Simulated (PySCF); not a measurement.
Gas-phase reaction: 2 BH2F + 2 BH = BF2 + 3 BH2

Energies from PySCF, thermal terms from the rigid-rotor harmonic-oscillator model, ideal gas at 1 bar. S°(298 K) at PBE0/def2-TZVP differs from the NASA 1993 table for BH2 (+14 J/mol/K); whether the harmonic model or the table's entry is off was not settled. † marks an energy on the PBE0/def2-TZVP geometry and frequencies; other levels use their own. CCSD(T) freezes the core. 6-31G* has spherical d functions here. Open shells (unrestricted): BF2 (multiplicity 2), BH2 (multiplicity 2); the rest are closed-shell singlets. B3LYP is the form with VWN-RPA correlation. BH2F: computed as isolated molecules; such fragments, hydroxides, amides, oligomers or adducts are transient or little studied in the gas. CCSD(T) isn't extrapolated to the basis-set limit; its ΔH°(298 K) is 203.3 kJ in def2-SVP and 209.2 kJ in def2-TZVPP. The harmonic model lacks anharmonicity and excited electronic states, which grow with temperature; levels with a mode under 35 cm⁻¹ are left out.

ΔH° and ΔS° at 298 K: B3LYP/6-31G* 156 kJ, 41 J/K; B3LYP/def2-TZVP† 150 kJ, 40 J/K; CCSD(T)/def2-TZVPP† 209 kJ, 40 J/K; PBE/def2-SVP 120 kJ, 41 J/K; PBE/def2-TZVP† 119 kJ, 40 J/K.

Q: With the heat capacities included, give log10 K (1 bar) at 600, 1200, 1600, 2000, 2500 K from B3LYP/6-31G*, B3LYP/def2-TZVP†, CCSD(T)/def2-TZVPP†, PBE/def2-SVP, PBE/def2-TZVP†.

A: 
```json
[
 {"T (K)": "600", "B3LYP/6-31G*": "-11.3", "B3LYP/def2-TZVP†": "-10.9", "CCSD(T)/def2-TZVPP†": "-16.0", "PBE/def2-SVP": "-8.3", "PBE/def2-TZVP†": "-8.2"},
 {"T (K)": "1200", "B3LYP/6-31G*": "-4.5", "B3LYP/def2-TZVP†": "-4.3", "CCSD(T)/def2-TZVPP†": "-6.9", "PBE/def2-SVP": "-3.0", "PBE/def2-TZVP†": "-2.9"},
 {"T (K)": "1600", "B3LYP/6-31G*": "-2.8", "B3LYP/def2-TZVP†": "-2.6", "CCSD(T)/def2-TZVPP†": "-4.6", "PBE/def2-SVP": "-1.7", "PBE/def2-TZVP†": "-1.7"},
 {"T (K)": "2000", "B3LYP/6-31G*": "-1.8", "B3LYP/def2-TZVP†": "-1.7", "CCSD(T)/def2-TZVPP†": "-3.2", "PBE/def2-SVP": "-0.9", "PBE/def2-TZVP†": "-0.9"},
 {"T (K)": "2500", "B3LYP/6-31G*": "-1.0", "B3LYP/def2-TZVP†": "-1.0", "CCSD(T)/def2-TZVPP†": "-2.2", "PBE/def2-SVP": "-0.3", "PBE/def2-TZVP†": "-0.3"}
]
```
